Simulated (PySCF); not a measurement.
Gas-phase reaction: 3 Br2 + 2 CH4 = 6 HBr + C2H2 (acetylene)

Computed with PySCF and rigid-rotor harmonic-oscillator thermochemistry at 1 bar. 'Table' is the NASA 1993 thermochemical table (part measured, part estimated). † marks an energy on the PBE0/def2-TZVP geometry and frequencies. MP2 and CCSD(T) freeze the core. All species are closed-shell singlets. Br: all electrons, no relativistic terms. MP2 isn't extrapolated to the basis-set limit; its ΔH°(298 K) is -12.4 kJ in def2-SVP and 17.6 kJ in def2-TZVPP. CCSD(T) isn't extrapolated to the basis-set limit; its ΔH°(298 K) is -2.1 kJ in def2-SVP and 25.2 kJ in def2-TZVPP. The harmonic model lacks anharmonicity and excited electronic states, which grow with temperature; levels with a mode under 35 cm⁻¹ are left out.

ΔH° and ΔS° at 298 K: table 66 kJ, 284 J/K; CCSD(T)/def2-TZVPP† 25 kJ, 284 J/K; MP2/def2-TZVPP† 18 kJ, 284 J/K; PBE0/def2-SVP† 83 kJ, 284 J/K; LDA/def2-TZVP† 134 kJ, 284 J/K.

With the heat capacities included, give log10 K at 500, 600, 800, 1000, 2500 K for each.


```
T (K)  table  CCSD(T)/def2-TZVPP†  MP2/def2-TZVPP†  PBE0/def2-SVP†  LDA/def2-TZVP†
-----  -----  -------------------  ---------------  --------------  --------------
500      8.2                 12.4             13.2             6.4             1.0
600      9.4                 13.0             13.7             8.0             3.5
800     11.1                 13.8             14.3            10.0             6.7
1000    12.1                 14.3             14.7            11.3             8.6
2500    14.5                 15.5             15.7            14.3            13.2
```
Ten kJ in ΔG° is worth 1.04 decades in K at 500 K and 0.21 at 2500 K. Holding ΔH° and ΔS° at their 298 K values would give 13.5 (table), 14.3 (CCSD(T)/def2-TZVPP†), 14.5 (MP2/def2-TZVPP†) at 2500 K.
